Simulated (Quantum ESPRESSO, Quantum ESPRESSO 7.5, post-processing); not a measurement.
**2H-WS2 on 2H-MoSe2, AA' stacking, stepped through the field along the normal**

Aim: how the results for 2H-WS2 on 2H-MoSe2, AA' stacking change with the field along the normal.

Main program and level: Quantum ESPRESSO 7.5; plane-wave DFT, PBE, GBRV ultrasoft pseudopotentials (geometry by pw.x at PBE-D3(BJ), GBRV ultrasoft).

This is a report of a sequence of runs, with most program output left out.

### Step 1. The structure

The cell holds 6 atoms: 2 Se, 1 Mo, 2 S and 1 W. Cell: a = 3.250 Å, b = 3.250 Å, c = 27.207 Å, α = 90.0°, β = 90.0°, γ = 120.0°. Vacuum lies along c.

Set-up: Cell and atoms are relaxed without a field with a D3(BJ) correction and then held. Sawtooth field with dipole correction, 17 Å of vacuum in the starting cell, Fermi-Dirac smearing of 0.002 Ry; bands along a path at each field.

Members -0.05, 0.1, -0.1, 0.2, -0.2, 0.3 and -0.3 took the same steps and show in the table alone.

### Step 2. Relaxing cell and ions of the reference

What the set-up leaves free in this member is relaxed.

File ref.relax.in:

```
&control
  prefix = 'ref.relax'
  outdir = './out'
  pseudo_dir = './pseudo'
  nstep = 80
  forc_conv_thr = 0.0004
  calculation = 'vc-relax'
  etot_conv_thr = 1e-06
/
&system
  ibrav = 0
  nat = 6
  ntyp = 4
  ecutwfc = 50
  ecutrho = 250
  vdw_corr = 'grimme-d3'
  dftd3_version = 4
  occupations = 'smearing'
  smearing = 'fd'
  degauss = 0.004
/
&electrons
  conv_thr = 1e-09
  mixing_beta = 0.4
  electron_maxstep = 120
  mixing_mode = 'plain'
/
&ions
/
&cell
  cell_dofree = '2Dxy'
  press_conv_thr = 0.3
/
ATOMIC_SPECIES
  Se  78.9710  se_pbe_v1.uspp.F.UPF
  Mo  95.9500  mo_pbe_v1.uspp.F.UPF
  S   32.0600  s_pbe_v1.4.uspp.F.UPF
  W   183.8400  w_pbe_v1.2.uspp.F.UPF
CELL_PARAMETERS angstrom
  3.25000000000000 0.00000000000000 0.00000000000000
  -1.62500000000000 2.81458256229943 0.00000000000000
  0.00000000000000 0.00000000000000 27.20668390596928
ATOMIC_POSITIONS crystal
  Se  0.333333333300 0.666666666700 0.312423227666
  Mo  0.000000000000 0.000000000000 0.377316540018
  Se  0.333333333300 0.666666666700 0.442209852371
  S   0.000000000000 0.000000000000 0.559828008668
  W   0.333333333300 0.666666666700 0.623702390501
  S   0.000000000000 0.000000000000 0.687576772334
K_POINTS automatic
  12 12 1 0 0 0
```

The run is started by

```sh
$ OMP_NUM_THREADS=1 mpirun -n 4 pw.x -nk 4 -in ref.relax.in > ref.relax.out
```

Elapsed: 40 min, on 4 MPI ranks of Arm Neoverse N1, shared host; peak memory 1.4 GiB; 2.7 h of CPU time.

Step by step:

```csv
step,energy less that of the first step (eV),largest force (eV/Å),volume (Å³)
1,0.0000,2.8993,248.87
2,-0.4046,2.0775,245.51
3,-0.6548,0.9793,242.36
4,-0.7039,0.1044,240.61
5,-0.7070,0.0915,241.31
6,-0.7092,0.1104,242.16
7,-0.7108,0.0996,243.20
8,-0.7113,0.0796,243.54
9,-0.7118,0.0693,243.75
10,-0.7123,0.0766,243.87
11,-0.7129,0.1162,243.93
12,-0.7140,0.1626,243.97
13,-0.7157,0.2119,244.00
14,-0.7183,0.2621,244.02
15,-0.7223,0.3023,244.02
16,-0.7276,0.3113,243.97
17,-0.7316,0.2336,243.84
18,-0.7345,0.1358,243.72
19,-0.7362,0.0057,243.62
20,-0.7362,0.0015,243.64
21,-0.7348,0.0017,243.64
```

```csv
cell as run,before,after,change
a (Å),3.250,3.216,-1.1 %
b (Å),3.250,3.216,-1.1 %
```

The atoms that moved most (Å, along periodic axes as changes of fractional coordinates times the final cell, across vacuum about the mean position):

```csv
atom,dx,dy,dz,length
S6,0.000,0.000,-0.385,0.385
Se1,0.000,0.000,0.271,0.271
W5,0.000,0.000,-0.204,0.204
Mo2,0.000,0.000,0.204,0.204
Se3,0.000,0.000,0.136,0.136
S4,0.000,0.000,-0.023,0.023
```

The relaxed structure:

```xyz
6
Lattice="3.2157 0.0000 0.0000 -1.6078 2.7849 0.0000 0.0000 0.0000 27.2067" Properties=species:S:1:pos:R:3
Se    0.0000    1.8566    8.7714
Mo    0.0000    0.0000   10.4697
Se    0.0000    1.8566   12.1674
S     0.0000    0.0000   15.2079
W     0.0000    1.8566   16.7647
S     0.0000    0.0000   18.3222
```

 The last row is no step: it is a fresh SCF in the final cell with a new plane-wave basis, +1 meV from the row before.

Numbers from this step:

- free energy: -5909.8925 eV
- Fermi energy: 2.907 eV

### Step 3. SCF with pw.x, 0 V/Å

The self-consistent run of this member.

Level of this step: plane-wave DFT, PBE, GBRV ultrasoft pseudopotentials (Quantum ESPRESSO 7.5).

File m0.scf.in:

```
&control
  prefix = 'm0.scf'
  outdir = './out'
  pseudo_dir = './pseudo'
  calculation = 'scf'
  tprnfor = .true.
  tefield = .true.
  dipfield = .true.
/
&system
  ibrav = 0
  nat = 6
  ntyp = 4
  ecutwfc = 40
  ecutrho = 200
  occupations = 'smearing'
  smearing = 'fd'
  degauss = 0.002
  edir = 3
  emaxpos = 0.97
  eopreg = 0.04
  eamp = 0.0
  nbnd = 32
/
&electrons
  conv_thr = 1e-09
  mixing_beta = 0.4
  electron_maxstep = 120
  mixing_mode = 'plain'
/
ATOMIC_SPECIES
  Se  78.9710  se_pbe_v1.uspp.F.UPF
  Mo  95.9500  mo_pbe_v1.uspp.F.UPF
  S   32.0600  s_pbe_v1.4.uspp.F.UPF
  W   183.8400  w_pbe_v1.2.uspp.F.UPF
CELL_PARAMETERS angstrom
  3.21569153300000 0.00000000000000 0.00000000000000
  -1.60784576700000 2.78487055800000 0.00000000000000
  0.00000000000000 0.00000000000000 27.20668390600000
ATOMIC_POSITIONS crystal
  Se  0.333333333300 0.666666666700 0.322398662700
  Mo  0.000000000000 0.000000000000 0.384819329400
  Se  0.333333333300 0.666666666700 0.447220390900
  S   0.000000000000 0.000000000000 0.558977749900
  W   0.333333333300 0.666666666700 0.616197366000
  S   0.000000000000 0.000000000000 0.673443292700
K_POINTS automatic
  12 12 1 0 0 0
```

The run is started by

```sh
$ OMP_NUM_THREADS=1 mpirun -n 4 pw.x -nk 4 -in m0.scf.in > m0.scf.out
```

Elapsed: 8.3 min, on 4 MPI ranks; peak memory 1.1 GiB.

Read from the output:

```
free energy                          : -5907.5777 eV
Fermi energy                         : 2.863 eV
dipole along the normal              : -0.002811 e·Å
valence top, on the run's zero       : 2.331 eV
conduction bottom, on the run's zero : 3.472 eV
gap by band count                    : 1.141 eV
```

### Step 4. Potential by pp.x, 0 V/Å

plot_num = 11 writes the bare and Hartree potential, from which vacuum levels or, in a crystal, the mean potential are read.

File m0.pot.in:

```
&inputpp
  prefix = 'm0.scf'
  outdir = './out'
  filplot = 'm0.pot.dat'
  plot_num = 11
/
```

The run is started by

```sh
$ OMP_NUM_THREADS=1 mpirun -n 4 pp.x -in m0.pot.in > m0.pot.out
```

The job ended after 2 s (4 MPI ranks; peak memory 0.23 GiB).

This step gave:

| Property | Result |
| --- | --- |
| slope of the potential above | 3.89e-5 eV/Å |
| upper vacuum line continued to the top atoms, over the valence top | 5.229 eV |
| slope of the potential below | -4.47e-5 eV/Å |
| lower vacuum line continued to the bottom atoms, over the valence top | 5.172 eV |
| vacuum level at the upper face over the valence top of the mesh | 5.229 eV |
| vacuum level at the lower face over the valence top of the mesh | 5.173 eV |

The potential energy, planar mean oscillates, so the rows of the table below give means over windows of 1 Å about each position, cut where the curve ends. Its maxima inside the range that stand out by 2 % of the span (Å: eV): 9.5: -5.05, 11.3: -5.03, 13.7: 4.21, 15.9: -6.76, 17.6: -6.77. Its minima: 8.7: -17.1, 10.4: -26.3, 12.1: -17.2, 15.2: -13.6, 16.8: -12.5, 18.3: -13.6.

Electrostatic potential energy of an electron, with the sawtooth; zero at the highest filled level of the SCF mesh. Potential energy, planar mean against z; means over each step:

```csv
z (Å),"potential energy, planar mean (eV)"
0,5.18
1,5.17
2,5.17
3,5.17
4,5.17
5,5.17
6,5.15
7,4.76
8,-2.23
9,-12.9
10,-14.9
11,-13.7
12,-13.3
13,-1.30
14,3.23
15,-9.28
16,-8.77
17,-10.8
18,-10.4
19,-2.10
20,4.85
21,5.21
22,5.23
23,5.23
24,5.23
25,5.23
26,5.23
27,5.21
```

### Step 5. Band structure, 0 V/Å

Bands along a path place the edges.

m0.bands.in is the input of step 3 with these lines changed:

```diff
@@ -1,7 +1,6 @@
 &control
-  prefix = 'm0.scf'
+  prefix = 'm0.bands'
   outdir = './out'
   pseudo_dir = './pseudo'
-  calculation = 'scf'
-  tprnfor = .true.
+  calculation = 'bands'
   tefield = .true.
@@ -25,6 +24,6 @@
 &electrons
-  conv_thr = 1e-09
+  conv_thr = 1e-07
   mixing_beta = 0.4
   electron_maxstep = 120
-  mixing_mode = 'plain'
+  mixing_mode = 'local-TF'
 /
@@ -46,3 +45,7 @@
   S   0.000000000000 0.000000000000 0.673443292700
-K_POINTS automatic
-  12 12 1 0 0 0
+K_POINTS crystal_b
+4
+  0.0000000000 0.0000000000 0.0000000000 10
+  0.5000000000 0.0000000000 0.0000000000 10
+  0.3333333333 0.3333333333 0.0000000000 10
+  0.0000000000 0.0000000000 0.0000000000 1
```

The run is started by

```sh
$ cp -r out/m0.scf.save out/m0.bands.save
$ cp out/m0.scf.xml out/m0.bands.xml
$ OMP_NUM_THREADS=1 mpirun -n 4 pw.x -nk 4 -in m0.bands.in > m0.bands.out
```

The job ended after 89 s (4 MPI ranks; peak memory 0.46 GiB; 5.9 min of CPU time).

Numbers from this step:

| Item | Value |
| --- | --- |
| conduction bottom, on the run's zero | 3.471 eV |

Band numbers count within the set of bands kept for display. The electronic bands at the labelled points (eV, zero at the highest filled level of the SCF mesh; v1 is the highest filled band, c1 the lowest empty one):

```csv
point,v4,v3,v2,v1,c1,c2,c3,c4
Γ,-0.98,-0.98,-0.72,0.00,2.27,2.27,2.45,2.45
halfway,-1.51,-1.31,-1.20,-0.99,1.61,1.95,2.02,2.37
M,-1.91,-1.43,-0.84,-0.47,2.15,2.18,2.43,2.67
halfway,-2.35,-2.14,-0.99,-0.26,1.85,2.05,2.70,2.83
K,-2.72,-2.36,-0.56,-0.03,1.14,1.75,2.21,2.99
halfway,-1.72,-1.37,-1.11,-0.75,1.29,1.71,2.18,2.29
Γ,-0.98,-0.98,-0.72,0.00,2.27,2.27,2.45,2.45
```

Along this path the valence top lies at Γ and the conduction bottom at K. The valence levels at Γ and K lie only 0.03 eV apart, so strain, functional or spin-orbit coupling can change their order; in real monolayers of this family spin-orbit coupling lifts K.

### Step 6. SCF with pw.x, 0.05 V/Å

m1.scf.in is the input of step 3 with these lines changed:

```diff
@@ -1,3 +1,3 @@
 &control
-  prefix = 'm0.scf'
+  prefix = 'm1.scf'
   outdir = './out'
@@ -21,3 +21,3 @@
   eopreg = 0.04
-  eamp = 0.0
+  eamp = 0.00097235
   nbnd = 32
@@ -29,2 +29,3 @@
   mixing_mode = 'plain'
+  startingpot = 'file'
 /
```

The run is started by

```sh
$ cp -r out/m0.scf.save out/m1.scf.save
$ OMP_NUM_THREADS=1 mpirun -n 4 pw.x -nk 4 -in m1.scf.in > m1.scf.out
```

It took 3.5 min on 4 MPI ranks; peak memory 0.91 GiB.

Numbers from this step:

- free energy: -5907.5782 eV
- Fermi energy: 2.867 eV
- dipole along the normal: 0.02392 e·Å
- valence top, on the run's zero: 2.341 eV
- conduction bottom, on the run's zero: 3.498 eV
- gap by band count: 1.157 eV

### Step 7. Ground state, 0.4 V/Å

m9.scf.in is the input of step 6 with these lines changed:

```diff
@@ -1,3 +1,3 @@
 &control
-  prefix = 'm1.scf'
+  prefix = 'm9.scf'
   outdir = './out'
@@ -21,3 +21,3 @@
   eopreg = 0.04
-  eamp = 0.00097235
+  eamp = 0.00777876
   nbnd = 32
```

The run is started by

```sh
$ cp -r out/m0.scf.save out/m9.scf.save
$ OMP_NUM_THREADS=1 mpirun -n 4 pw.x -nk 4 -in m9.scf.in > m9.scf.out
```

Wall time 5.8 min (4 MPI ranks); peak memory 1.1 GiB; 23 min of CPU time.

Numbers from this step:

```
free energy                          : -5907.6193 eV
Fermi energy                         : 2.976 eV
dipole along the normal              : 0.2109 e·Å
valence top, on the run's zero       : 2.431 eV
conduction bottom, on the run's zero : 3.567 eV
gap by band count                    : 1.136 eV
```

### Step 8. Ground state, -0.4 V/Å

m10.scf.in is the input of step 7 with these lines changed:

```diff
@@ -1,3 +1,3 @@
 &control
-  prefix = 'm9.scf'
+  prefix = 'm10.scf'
   outdir = './out'
@@ -21,3 +21,3 @@
   eopreg = 0.04
-  eamp = 0.00777876
+  eamp = -0.00777876
   nbnd = 32
```

The run is started by

```sh
$ cp -r out/m0.scf.save out/m10.scf.save
$ OMP_NUM_THREADS=1 mpirun -n 4 pw.x -nk 4 -in m10.scf.in > m10.scf.out
```

Run time: 7 min. Hardware: 4 MPI ranks; peak memory 1.1 GiB; 28 min of CPU time.

This step gave:

| Property | Result |
| --- | --- |
| free energy | -5907.6216 eV |
| Fermi energy | 2.845 eV |
| dipole along the normal | -0.2168 e·Å |
| conduction bottom, on the run's zero | 3.257 eV |
| gap by band count | 0.8261 eV |

### Step 9. The series side by side

The series in one table, energies over the lowest:

```csv
the field along the normal,dipole (e Å),gap along the path (eV),"upper vacuum line at the top atoms, over the zero (eV)","lower vacuum line at the bottom atoms, over the zero (eV)",energy (eV)
-0.4 V/Å,-0.2168,0.8272,5.316,4.756,0.0000
-0.3 V/Å,-0.1632,0.9114,5.298,4.866,0.0190
-0.2 V/Å,-0.1097,0.9967,5.283,4.976,0.0326
-0.1 V/Å,-0.05621,1.082,5.269,5.088,0.0409
-0.05 V/Å,-0.02961,1.124,5.262,5.141,0.0431
0 V/Å,-0.002811,1.141,5.229,5.172,0.0439
0.05 V/Å,0.02392,1.157,5.197,5.202,0.0434
0.1 V/Å,0.05055,1.173,5.165,5.231,0.0415
0.2 V/Å,0.104,1.201,5.097,5.287,0.0338
0.3 V/Å,0.1574,1.188,5.027,5.342,0.0207
0.4 V/Å,0.2109,1.136,4.955,5.395,0.0023
```

### Step 10. A check by hand

4πα/A = 180.95 × 0.5341 e Å²/V / 8.955 Å² = 10.79 Å.

In linear response the energy changes by −(p₀ + p)E/2: at 0.2 V/Å, −(-0.0028 + 0.1040) × 0.2/2 = -0.0101 eV; the runs give -0.0101 eV.

### Step 11. What came out

| Property | Result |
| --- | --- |
| 4πα/A from the weak fields | 10.79 Å |
| gap along the path, at -0.4 V/Å and at 0.4 V/Å | 0.83, 1.14 eV |
| upper vacuum line at the top atoms, over the zero, at -0.4 V/Å and at 0.4 V/Å | 5.32, 4.96 eV |
| lower vacuum line at the bottom atoms, over the zero, at -0.4 V/Å and at 0.4 V/Å | 4.76, 5.39 eV |

What this shows: The series holds 11 members; 4πα/A from the weak fields: 10.79 Å (PBE, GBRV ultrasoft). The strongest fields leave the weak-field line by 0.2 % of the induced dipole. From -0.4 V/Å to 0.4 V/Å the gap along the path goes from 0.83 to 1.14 eV by way of 1.20 at 0.2 V/Å. From -0.4 V/Å to 0.4 V/Å the upper vacuum line at the top atoms, over the zero falls from 5.32 to 4.96 eV. From -0.4 V/Å to 0.4 V/Å the lower vacuum line at the bottom atoms, over the zero rises from 4.76 to 5.39 eV. Ions are held; semilocal gaps are too small; in strong fields empty levels can belong to the vacuum; one stacking. The layers share one strained lattice.

[Logs are printed without paths, hosts, clocks, repeated set-up lines and the standing remarks that a program may print on its own settings, such as how far it seeks lower states.]

[Hosts, paths, dates, database ids (printed as entryN), source tags and the programs' standing remarks are cut or masked in the printed files.]

[Maps of the electrostatic potential energy from the unnamed code leave out the sawtooth potential of an applied field or a dipole correction, so their vacuum need not be flat; planar profiles and work functions include it.]
